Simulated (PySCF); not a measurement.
Gas-phase reaction: 4 GeH2 + 2 F2 ⇌ GeF4 + Ge3H8

Computed with PySCF and rigid-rotor harmonic-oscillator thermochemistry at 1 bar. † marks an energy on the PBE0/def2-TZVP geometry and frequencies. CCSD(T) freezes the core. All species are closed-shell singlets. Ge: all electrons, no relativistic terms. GeH2: computed as isolated molecules; such fragments, hydroxides, amides, oligomers or adducts are transient or little studied in the gas. CCSD(T) isn't extrapolated to the basis-set limit. The harmonic model lacks anharmonicity and excited electronic states, which grow with temperature; levels with a mode under 35 cm⁻¹ are left out. Internal rotation in Ge3H8 is treated as a harmonic vibration of one conformer, which makes the entropy rough.

ΔH° and ΔS° at 298 K: BLYP/def2-TZVP† -1789 kJ, -596 J/K; CCSD(T)/def2-SVP† -1950 kJ, -596 J/K; HF/def2-TZVP† -2026 kJ, -596 J/K.

**Question.** With the heat capacities included, give log10 K (1 bar) at 800, 1000, 1200, 1600, 1800 K from BLYP/def2-TZVP†, CCSD(T)/def2-SVP†, HF/def2-TZVP†.

**Answer.** 
```json
[
 {"T (K)": "800", "BLYP/def2-TZVP†": "86.2", "CCSD(T)/def2-SVP†": "96.7", "HF/def2-TZVP†": "101.7"},
 {"T (K)": "1000", "BLYP/def2-TZVP†": "63.1", "CCSD(T)/def2-SVP†": "71.5", "HF/def2-TZVP†": "75.5"},
 {"T (K)": "1200", "BLYP/def2-TZVP†": "47.8", "CCSD(T)/def2-SVP†": "54.8", "HF/def2-TZVP†": "58.1"},
 {"T (K)": "1600", "BLYP/def2-TZVP†": "28.8", "CCSD(T)/def2-SVP†": "34.1", "HF/def2-TZVP†": "36.6"},
 {"T (K)": "1800", "BLYP/def2-TZVP†": "22.5", "CCSD(T)/def2-SVP†": "27.2", "HF/def2-TZVP†": "29.4"}
]
```
